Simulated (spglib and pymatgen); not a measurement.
# Yb(CoGe)6 structure problem

This cell was written in a non-standard basis with a shifted origin.

```yaml
crystal:
  lattice:
    - [-5.18568, 2.11003, 7.46408]
    - [-0.50607, 3.91867, -3.18450]
    - [-4.07527, -2.69103, 1.37970]
  atoms:
    - { symbol: Co, position: [0.37430, 0.04099, 0.94452] }
    - { symbol: Co, position: [0.87582, 0.04099, 0.94300] }
    - { symbol: Co, position: [0.37430, 0.54099, 0.94452] }
    - { symbol: Co, position: [0.37430, 0.04099, 0.44452] }
    - { symbol: Co, position: [0.87582, 0.54099, 0.44300] }
    - { symbol: Co, position: [0.87582, 0.04099, 0.44300] }
    - { symbol: Ge, position: [0.28298, 0.54099, 0.53584] }
    - { symbol: Ge, position: [0.62506, 0.20766, 0.52709] }
    - { symbol: Ge, position: [0.12506, 0.20766, 0.02709] }
    - { symbol: Ge, position: [0.12506, 0.87433, 0.36042] }
    - { symbol: Ge, position: [0.62506, 0.87433, 0.86042] }
    - { symbol: Ge, position: [0.96714, 0.54099, 0.85168] }
    - { symbol: Yb, position: [0.62506, 0.54099, 0.19376] }
```

### Question
Determine the space group and list the independent atoms.

### Answer
Hexagonal, point group 6/mmm, Pearson symbol hP13; the primitive cell holds 13 atoms. Sites, in one of the equivalent choices of origin:

Space group P6/mmm (No. 191); a = b = 5.0747 Å, c = 7.8296 Å, α = β = 90.00°, γ = 120.00°

```tsv
atom	site	symmetry	x	y	z
Yb	1a	6/mmm	0.0000	0.0000	0.0000
Co	6i	2mm	0.5000	0.5000	0.2508
Ge	2c	-6m2	0.3333	0.6667	0.0000
Ge	2d	-6m2	0.3333	0.6667	0.5000
Ge	2e	6mm	0.0000	0.0000	0.3421
```

Coordinates from mp-1103535 of the Materials Project (computed, not measured). Worked out with spglib and pymatgen to 0.01 Å.
